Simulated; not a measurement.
The work function (top / bottom face where they differ) in a series of structures.

Cell A: a slab of TaN (rock salt, Fm-3m) cut along (100), 34 atoms, square cell of 6.25 Å (39.0 Å²), symmetry Cm, 9.6 Å thick under 16 Å of vacuum, in-plane vectors held at the crystal's; planes from bottom to top: Ta4N4 × 4 | O | H; added, foreign or displaced atoms, above the top plane: OH bound through O to 1 Ta at 1.97 Å; partly filled levels (a metallic host or states in the gap) with PBE; spin state with PBE: no moments, k-point mesh 4×4×1.
```
CELL_PARAMETERS angstrom
      6.24692     0.00000     0.00000
      0.00000     6.24692     0.00000
      0.00000     0.00000    25.74823
ATOMIC_POSITIONS crystal
  Ta 0.00398 0.00398 0.31670
  N  0.24906 0.24906 0.29937
  N  0.01151 0.01151 0.39758
  Ta 0.25732 0.25732 0.39338
  Ta 0.99027 0.99027 0.48541
  N  0.23861 0.23861 0.48023
  N  0.99768 0.99768 0.57056
  Ta 0.26006 0.26006 0.57354
  Ta 0.00907 0.49961 0.31744
  N  0.25395 0.75216 0.30421
  N  0.98328 0.48327 0.39876
  Ta 0.23603 0.73690 0.39447
  Ta 0.01371 0.51538 0.48514
  N  0.26752 0.76598 0.48057
  N  0.99251 0.49483 0.57286
  Ta 0.24713 0.73953 0.56234
  Ta 0.49961 0.00907 0.31744
  N  0.75216 0.25395 0.30421
  N  0.48327 0.98328 0.39876
  Ta 0.73690 0.23603 0.39447
  Ta 0.51538 0.01371 0.48514
  N  0.76598 0.26752 0.48057
  N  0.49483 0.99251 0.57286
  Ta 0.73953 0.24713 0.56234
  Ta 0.49438 0.49438 0.31790
  N  0.75009 0.75009 0.30750
  N  0.51038 0.51038 0.40096
  Ta 0.76071 0.76071 0.39631
  Ta 0.48702 0.48702 0.48925
  N  0.73562 0.73562 0.48222
  N  0.50546 0.50546 0.58081
  Ta 0.74137 0.74137 0.56324
  O  0.24381 0.24381 0.64969
  H  0.33404 0.33404 0.67104
```

Cell B: a slab of TaN (rock salt, Fm-3m) cut along (100), 10 atoms, square cell of 3.12 Å (9.8 Å²), symmetry Cm, 9.4 Å thick under 16 Å of vacuum, in-plane vectors held at the crystal's; planes from bottom to top: TaN × 4 | O | H; added, foreign or displaced atoms, above the top plane: OH bound through O to 1 Ta at 1.93 Å; partly filled levels (a metallic host or states in the gap) with PBE; spin state with PBE: no moments, k-point mesh 9×9×1.
```yaml
crystal:
  lattice:
    - [3.12346, 0.00000, 0.00000]
    - [0.00000, 3.12346, 0.00000]
    - [0.00000, 0.00000, 25.74823]
  atoms:
    - { symbol: Ta, position: [0.99199, 0.99199, 0.31977] }
    - { symbol: N, position: [0.49220, 0.49220, 0.30491] }
    - { symbol: N, position: [0.99381, 0.99381, 0.40094] }
    - { symbol: Ta, position: [0.49364, 0.49364, 0.39707] }
    - { symbol: Ta, position: [0.99056, 0.99056, 0.48879] }
    - { symbol: N, position: [0.48975, 0.48975, 0.48371] }
    - { symbol: N, position: [0.99555, 0.99555, 0.57342] }
    - { symbol: Ta, position: [0.49676, 0.49676, 0.57513] }
    - { symbol: O, position: [0.49352, 0.49352, 0.65025] }
    - { symbol: H, position: [0.68666, 0.68666, 0.66850] }
```

Plane-wave PAW calculations with the program, its default PAW set, cutoff 420 eV, 500 eV for r2SCAN. The structures are at rest with PBE, within the held lattices; other levels are single points on them. Neutral cells; Fermi-Dirac smearing of at most 0.05 eV in the solids, energies taken to zero width. The lattices are those relaxed with PBE, so at other levels the solids can be strained, which adds to the spread. Larger cells are relaxed from a start prepared with the learned potential CHGNet, on a coarser mesh till forces fall under 0.03 eV/Å, which some starts already meet. Cells are local rest points, mostly with their start's symmetry. The runs are scalar-relativistic, without spin-orbit coupling. Values are for these cell sizes. A dispersion term ran beside these levels; it doesn't touch the electrons. Vacuum level less Fermi level; the slabs are metallic.

Q: Give the work function (top / bottom face where they differ) (eV) at the level PBE, cell by cell.

A: 
```
cell          PBE
----  -----------
A     3.49 / 3.01
B     4.46 / 3.19
```

With PBE the top face's value of B exceeds that of A by 0.97 eV.

Q: And at the other levels?

A: 
```json
[
 {"cell": "A", "r2SCAN": "3.43 / 2.89"},
 {"cell": "B", "r2SCAN": "4.56 / 3.11"}
]
```

With r2SCAN the top face's value of B exceeds that of A by 1.13 eV.
